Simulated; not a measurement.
# Random alloy of the tetragonal HfO2-TiO2 line, x = 0.375 (96 atoms): relaxation and levels of theory

Which bonds does the relaxation leave, and how do the Kohn-Sham gap, forces and pressure change with k-mesh and functional?

Calculated with an electronic-structure code: Kohn-Sham DFT, PBE, PAW (set soft_2), plane waves; cutoff 420 eV, k-mesh 2×2×2, fermi-dirac smearing of 0.025 eV.

**The cell**

The cell holds 96 atoms: 20 Hf, 12 Ti and 64 O. Cell: a = 9.964 Å, b = 9.964 Å, c = 10.264 Å, α = 90.0°, β = 90.0°, γ = 90.0°. It derives from HfO2 (tetragonal HfO2-TiO2) and TiO2, repeated 2×2×2. Tetragonal HfO2-TiO2: 96 atoms, 12 of 32 Hf sites given to Ti at random, cell and internal coordinates interpolated linearly between the end members (Vegard's rule); not relaxed, displaced by a Gaussian of 0.02 Å. Lattice constants are starting values near those of PBE.

Cell and atoms were relaxed with PBE. The walk converged after 30 steps by the program's count, with a largest force component of 0.00956 eV/Å; it began at an r.m.s. force component of 0.72 eV/Å. The edges went from 9.964, 9.964, 10.264 to 10.148, 10.132, 10.706 Å, and the volume from 10.614 to 11.326 Å³ an atom (+6.7 %).

The input of the reference single point:

```yaml
crystal:
  lattice:
    - [10.1169, 0.09806, -0.78623]
    - [0.09806, 10.13084, 0.13351]
    - [-0.80992, 0.13753, 10.67412]
  atoms:
    - { symbol: Hf, position: [0.26412, 0.34925, 0.11136] }
    - { symbol: Ti, position: [0.24379, 0.14823, 0.35075] }
    - { symbol: O, position: [0.09792, 0.97244, 0.07368] }
    - { symbol: O, position: [0.08601, 0.03451, 0.31563] }
    [... 90 atom lines left out ...]
    - { symbol: O, position: [0.6622, 0.77295, 0.93473] }
    - { symbol: O, position: [0.65128, 0.72004, 0.68981] }
kpoints:
  mp_grid: { grid: [2, 2, 2] }
hamiltonian:
  xc: pbe
scf:
  occupations: { method: fermi_dirac, width: 0.025 }
output:
  forces: true
  stress: true
  populations: true
  dos:
    method: { smearing: { sigma: 0.08 } }
    de: 0.05
    projected: { site_lists: { Hf: [Hf], O: [O], Ti: [Ti] } }
  eigenvalues: true
  write_density: true
  write_potential: true
  volumetric_format: npy
```

**Bonds after relaxation**

Bonds by pair of elements; cutoffs follow the first minimum of g(r), held within bounds set by covalent radii, and pairs that aren't listed don't count as bonded:

| pair A-B | cutoff (Å) | bonds | mean length (Å) | spread (Å) | shortest (Å) | B about A | A about B |
| --- | --- | --- | --- | --- | --- | --- | --- |
| O-Hf | 2.82 | 140 | 2.16 | 0.098 | 2.01 | 2.19 | 7 |
| O-Ti | 2.64 | 78 | 2.07 | 0.214 | 1.82 | 1.22 | 6.5 |

The cutoff for O-Ti falls short of the minimum of g(r), so counts run low and odd coordinations can be artefacts.

How many atoms have how many bonded neighbours:

| element | mean | 3 | 4 | 6 | 7 |
| --- | --- | --- | --- | --- | --- |
| Hf | 7 | 0 | 0 | 0 | 20 |
| O | 3.41 | 38 | 26 | 0 | 0 |
| Ti | 6.5 | 0 | 0 | 6 | 6 |

**Levels of theory**

Single points at the relaxed geometry:

| functional | k-mesh | Kohn-Sham gap (eV) | pressure (GPa) | r.m.s. force component (eV/Å) | SCF cycles | time |
| --- | --- | --- | --- | --- | --- | --- |
| PBE | 2×2×2 | 2.754 | 0.02 | 0.003 | 11 | 10 s |
| PBE | 3×3×3 | 2.754 | 0.02 | 0.003 | 11 | 22 s |
| PBE | 1×1×1 | 2.754 | 0.05 | 0.009 | 11 | 5.6 s |
| HSE06 | 1×1×1 | 4.345 | -6.37 | 0.126 | 25 | 57 s |
| r2SCAN | 2×2×2 | 3.112 | -5.43 | 0.045 | 11 | 13 s |
| PBEsol | 2×2×2 | 2.731 | -7.05 | 0.042 | 12 | 8.5 s |

The gap is that between the highest filled and lowest empty Kohn-Sham level on the run's k-points. Cutoffs: 420 eV for PBE, HSE06 and PBEsol; 500 eV for r2SCAN.

**Findings**

The relaxation changed a cell angle by 8.8°, the edge ratios by 2.6 % and moved atoms by 0.47 Å r.m.s., so the cell may have left the structure that it is named for. The Kohn-Sham gap is 2.75 eV with PBE on the 2×2×2 mesh and 2.75 eV on 3×3×3. On the 1×1×1 mesh HSE06 changes the gap by +1.59 eV against PBE. Carrying that shift over to the 3×3×3 mesh gives 2.75 + 1.59 = 4.35 eV, an estimate that takes the shift to be alike at all k-points. On the reference's mesh the gap changes with r2SCAN by +0.36 eV and PBEsol by -0.02 eV. Against the reference the pressure changes with r2SCAN by -5.5 GPa and PBEsol by -7.1 GPa; a negative change means a smaller volume than PBE would take. The denser mesh moves the energy by -0.0 meV/atom and the pressure by -0.00 GPa.

Limits: All single points share the geometry relaxed with PBE. One random arrangement of the atoms on their sites. Spin–orbit coupling is left out, which matters for the levels of the heavy elements. In some runs the program notes that the exchange threshold is loose for the stress and the SCF threshold is loose for the stress.

Wall times in the study that this comes from, which may hold more runs than are used here (Hf5Ti3O16, 96 atoms), all on 1 × NVIDIA H100 80GB HBM3 with 5 threads of AMD EPYC 7R13 (Zen 3), shared host:

| run | level | k-mesh | cutoff | wall time |
| --- | --- | --- | --- | --- |
| SCF | PBE | 2×2×2 | 420 eV | 13 s |
| cell relaxation | PBE | 2×2×2 | 420 eV | 2.4 min |
| SCF and DOS | PBE | 2×2×2 | 420 eV | 10 s |
| SCF and DOS | PBE | 3×3×3 | 420 eV | 22 s |
| SCF and DOS | PBE | 1×1×1 | 420 eV | 5.6 s |
| SCF and DOS | HSE06 | 1×1×1 | 420 eV | 57 s |
| SCF and DOS | r2SCAN | 2×2×2 | 500 eV | 13 s |
| SCF and DOS | PBEsol | 2×2×2 | 420 eV | 8.5 s |

[Logs are printed without paths, hosts, clocks, repeated set-up lines and the standing remarks that a program may print on its own settings, such as how far it seeks lower states.]

[Hosts, paths, dates, database ids (printed as entryN), source tags and the programs' standing remarks are cut or masked in the printed files.]
